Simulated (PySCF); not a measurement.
Gas-phase reaction: 3 GeHCl + 4 HF → GeH3Cl + Cl2 + 2 GeH2F2

Computed with PySCF (xtb for GFN2) and rigid-rotor harmonic-oscillator thermochemistry at 1 bar. † marks an energy on the PBE0/def2-TZVP geometry and frequencies; other levels use their own. MP2 freezes the core. All species are closed-shell singlets. Ge: all electrons, no relativistic terms. GeHCl, GeH2F2: computed as isolated molecules; such fragments, hydroxides, amides, oligomers or adducts are transient or little studied in the gas. MP2 isn't extrapolated to the basis-set limit; its ΔH°(298 K) is -342.0 kJ in def2-SVP and -306.5 kJ in def2-TZVPP. The harmonic model lacks anharmonicity and excited electronic states, which grow with temperature; levels with a mode under 35 cm⁻¹ are left out.

ΔH° and ΔS° at 298 K: GFN2-xTB -240 kJ, -432 J/K; HF/def2-TZVP† -294 kJ, -446 J/K; M06-2X/def2-TZVP† -325 kJ, -446 J/K; MP2/def2-SVP† -342 kJ, -446 J/K; PBE0/def2-SVP† -314 kJ, -446 J/K.

With the heat capacities included, give log10 K (1 bar) at 600, 800, 1600, 1800, 2000 K from GFN2-xTB, HF/def2-TZVP†, M06-2X/def2-TZVP†, MP2/def2-SVP†, PBE0/def2-SVP†.


| T (K) | GFN2-xTB | HF/def2-TZVP† | M06-2X/def2-TZVP† | MP2/def2-SVP† | PBE0/def2-SVP† |
|---|---|---|---|---|---|
| 600 | -1.7 | 2.1 | 4.8 | 6.3 | 3.9 |
| 800 | -6.9 | -4.3 | -2.3 | -1.2 | -3.0 |
| 1600 | -14.1 | -13.5 | -12.4 | -11.9 | -12.8 |
| 1800 | -14.8 | -14.4 | -13.5 | -13.0 | -13.8 |
| 2000 | -15.4 | -15.1 | -14.3 | -13.8 | -14.6 |
